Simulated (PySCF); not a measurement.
Gas-phase reaction: 2 GeH2 + O2 → 2 GeO + 4 H

Computed with PySCF (xtb for GFN2) and rigid-rotor harmonic-oscillator thermochemistry at 1 bar. † marks an energy on the PBE0/def2-TZVP geometry and frequencies; other levels use their own. CCSD(T) freezes the core. 6-31G* has spherical d functions here. Open shells (unrestricted): O2 (multiplicity 3), H (multiplicity 2); the rest are closed-shell singlets. GFN2 has no spin-polarisation term. B3LYP is the form with VWN-RPA correlation. Ge: all electrons, no relativistic terms. GeH2: computed as isolated molecules; such fragments, hydroxides, amides, oligomers or adducts are transient or little studied in the gas. CCSD(T) isn't extrapolated to the basis-set limit; its ΔH°(298 K) is 311.1 kJ in def2-SVP and 315.0 kJ in def2-TZVPP. The harmonic model lacks anharmonicity and excited electronic states, which grow with temperature; levels with a mode under 35 cm⁻¹ are left out. Warning, large T1 diagnostic: GeO (CCSD(T)/def2-SVP†).

```
level               ΔE electronic, kJ  ΔH°(298 K), kJ  ΔS°(298 K), J/K  ΔG°(2500 K), kJ
------------------  -----------------  --------------  ---------------  ---------------
B3LYP/6-31G*                      426             385              260             -364
BLYP/def2-TZVP†                   356             314              261             -435
CCSD(T)/def2-SVP†                 353             311              261             -438
GFN2-xTB                          204             171              259             -567
HF/6-31G*                         371             325              261             -429
HF/def2-TZVP†                     351             309              261             -440
PBE0/def2-QZVP†                   387             345              261             -404
PBE0/def2-SVP†                    419             378              261             -372
r2SCAN/def2-TZVP†                 381             339              261             -410
ωB97X-V/def2-TZVP†                409             367              261             -383
```
ΔH° is lowest at GFN2-xTB and highest at B3LYP/6-31G*. No reference value is set beside these.
